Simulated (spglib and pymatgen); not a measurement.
```cif
data_Ce4S12Sc4
_chemical_formula_sum 'Ce4 Sc4 S12'
_space_group_name_H-M_alt 'Pnma'
_space_group_IT_number 62
_space_group_name_Hall '-P 2ac 2n'
_cell_length_a 7.18961
_cell_length_b 9.59405
_cell_length_c 6.52667
_cell_angle_alpha 90.000
_cell_angle_beta 90.000
_cell_angle_gamma 90.000
loop_
_atom_site_label
_atom_site_type_symbol
_atom_site_symmetry_multiplicity
_atom_site_Wyckoff_symbol
_atom_site_fract_x
_atom_site_fract_y
_atom_site_fract_z
_atom_site_occupancy
Ce1 Ce 4 c 0.09713 0.25000 0.03458 1
Sc1 Sc 4 b 0.00000 0.00000 0.50000 1
S1 S 8 d 0.31225 0.06068 0.32134 1
S2 S 4 c 0.03632 0.75000 0.37505 1
```

Problem. Do the factor-group analysis of the Γ-point phonons.

Solution. Point group mmm, 20 atoms in the primitive cell, 60 modes. Γ = 7Ag + 5B1g + 7B2g + 5B3g + 8Au + 10B1u + 8B2u + 10B3u. Acoustic: B1u + B2u + B3u. IR active: 9B1u + 7B2u + 9B3u. Raman active: 7Ag + 5B1g + 7B2g + 5B3g. Silent: 8Au. (Labels as in phonopy's character tables, standard setting.)

Structure: Materials Project mp-20953, relaxed with DFT. (spglib and pymatgen; tolerance 0.01 Å.)
